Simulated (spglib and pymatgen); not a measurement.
## LuAu₃ in Pmmn

Space group Pmmn, origin choice 1 (No. 59); a = 4.932 Å, b = 6.035 Å, c = 5.084 Å, α = β = γ = 90.00°

```tsv
atom	site	symmetry	x	y	z
Lu	2a	mm2	0.0000	0.0000	0.3451
Au	2b	mm2	0.0000	0.5000	0.3373
Au	4e	m..	0.5000	0.2458	0.1616
```

All Au atoms are moved by 0.15 Å along [111], the rest is kept.

Which space group has the crystal after this change?

Triclinic, point group 1 (order 1, from 8), Pearson symbol aP8. Sites in one of the equivalent settings:

Space group P1 (No. 1); a = 4.9318 Å, b = 5.0839 Å, c = 6.0350 Å, α = β = γ = 90.00°

```csv
atom,site,symmetry,x,y,z
Lu,1a,1,0.0000,0.6549,0.0000
Lu,1a,1,0.5000,0.3451,0.5000
Au,1a,1,0.4839,0.3212,0.9839
Au,1a,1,0.9839,0.6466,0.4839
Au,1a,1,0.9839,0.1455,0.2381
Au,1a,1,0.9839,0.1455,0.7297
Au,1a,1,0.4839,0.8222,0.2297
Au,1a,1,0.4839,0.8222,0.7381
```

Coordinates from mp-1025526 of the Materials Project (computed, not measured). By spglib and pymatgen, symprec 0.01 Å.
